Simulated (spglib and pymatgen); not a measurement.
Data:

```yaml
crystal:
  lattice:
    - [-1.94466, 1.94466, 4.65563]
    - [1.94466, -1.94466, 4.65563]
    - [1.94466, 1.94466, -4.65563]
  atoms:
    - { symbol: Ca, position: [0.00000, 0.00000, 0.00000] }
    - { symbol: Ni, position: [0.75000, 0.25000, 0.50000] }
    - { symbol: Ni, position: [0.25000, 0.75000, 0.50000] }
    - { symbol: P, position: [0.62439, 0.62439, 0.00000] }
    - { symbol: P, position: [0.37561, 0.37561, 0.00000] }
```

Question: Find the space group, the conventional cell and the occupied Wyckoff positions.

Answer: Tetragonal, point group 4/mmm, Pearson symbol tI10; the primitive cell holds 5 atoms. Sites, in one of the equivalent choices of origin:

Space group I4/mmm (No. 139); a = 3.8893 Å, b = 3.8893 Å, c = 9.3113 Å, α = 90.00°, β = 90.00°, γ = 90.00°

```json
[
 {"atom": "Ca", "site": "2a", "symmetry": "4/mmm", "x": "0.0000", "y": "0.0000", "z": "0.0000"},
 {"atom": "Ni", "site": "4d", "symmetry": "-4m2", "x": "0.0000", "y": "0.5000", "z": "0.2500"},
 {"atom": "P", "site": "4e", "symmetry": "4mm", "x": "0.0000", "y": "0.0000", "z": "0.3756"}
]
```

Coordinates from mp-4064 of the Materials Project (computed, not measured). Analysis: spglib and pymatgen, 0.01 Å.
